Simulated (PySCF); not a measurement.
Gas-phase reaction: B2H6 + 2 NH3 → 2 H2BNH2 + 2 H2

Energies from PySCF, thermal terms from the rigid-rotor harmonic-oscillator model, ideal gas at 1 bar. † marks an energy on the PBE0/def2-TZVP geometry and frequencies; other levels use their own. 6-31G* has spherical d functions here. All species are closed-shell singlets. H2BNH2: computed as isolated molecules; such fragments, hydroxides, amides, oligomers or adducts are transient or little studied in the gas.

| level | ΔH°(298 K), kJ |
|---|---|
| BLYP/def2-TZVP† | -150 |
| HF/6-31G* | -175 |
| PBE0/def2-TZVP | (withheld) |
| r2SCAN/def2-TZVP† | (withheld) |
| LDA/def2-TZVP† | (withheld) |
| ωB97X-V/def2-TZVP† | -118 |

Q: Fill in the missing entries.

A: 
- PBE0/def2-TZVP, ΔH°(298 K), kJ: -103
- r2SCAN/def2-TZVP†, ΔH°(298 K), kJ: -116
- LDA/def2-TZVP†, ΔH°(298 K), kJ: -81
